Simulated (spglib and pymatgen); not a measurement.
# Ce₂ZnSb₄: a form to analyse

```cif
data_Ce2Sb4Zn
_chemical_formula_sum 'Ce2 Zn1 Sb4'
_space_group_name_H-M_alt 'P-4m2'
_space_group_IT_number 115
_space_group_name_Hall 'P -4 -2'
_cell_length_a 4.40243
_cell_length_b 4.40243
_cell_length_c 10.05172
_cell_angle_alpha 90.000
_cell_angle_beta 90.000
_cell_angle_gamma 90.000
loop_
_atom_site_label
_atom_site_type_symbol
_atom_site_symmetry_multiplicity
_atom_site_Wyckoff_symbol
_atom_site_fract_x
_atom_site_fract_y
_atom_site_fract_z
_atom_site_occupancy
Ce1 Ce 2 g 0.50000 0.00000 0.24893 1
Zn1 Zn 1 b 0.50000 0.50000 0.00000 1
Sb1 Sb 1 c 0.50000 0.50000 0.50000 1
Sb2 Sb 1 d 0.00000 0.00000 0.50000 1
Sb3 Sb 2 g 0.00000 0.50000 0.15171 1
```

Task: List the strongest reflections for Cu Kα radiation (λ = 1.54184 Å).

Result: Simulated powder pattern, Cu Kα, λ = 1.54184 Å (kinematic, ideal powder, no thermal factors, no anomalous dispersion; the 30 strongest lines at most, above 1 %, up to 2θ = 90°):

```csv
2θ (°),d (Å),I/Imax (%),hkl
22.04,4.033,7.2,(101)
26.60,3.351,18,(003)
26.92,3.312,23,(102)
28.68,3.113,7.1,(110)
30.05,2.974,30,(111)
33.61,2.666,28,(103)
33.87,2.646,100,(112)
35.73,2.513,7.7,(004)
41.00,2.201,45,(200)
41.37,2.182,3.3,(104)
46.44,1.955,4.8,(114)
49.55,1.840,13,(203)
49.74,1.833,8.3,(212)
49.87,1.829,20,(105)
54.02,1.697,14,(213)
55.50,1.656,8.5,(204)
59.38,1.556,15,(220)
63.01,1.475,5.3,(116)
66.20,1.412,5.3,(223)
66.47,1.407,17,(215)
67.98,1.379,5.7,(311)
68.76,1.365,3.9,(107)
70.14,1.342,23,(312)
71.27,1.323,4.0,(224)
72.49,1.304,3.5,(117)
81.15,1.185,4.8,(305)
83.29,1.160,4.7,(217)
84.44,1.147,4.0,(323)
88.93,1.101,5.0,(400)
89.90,1.091,5.9,(208)
```

Coordinates from mp-1226796 of the Materials Project (computed, not measured). (spglib and pymatgen; tolerance 0.01 Å.)
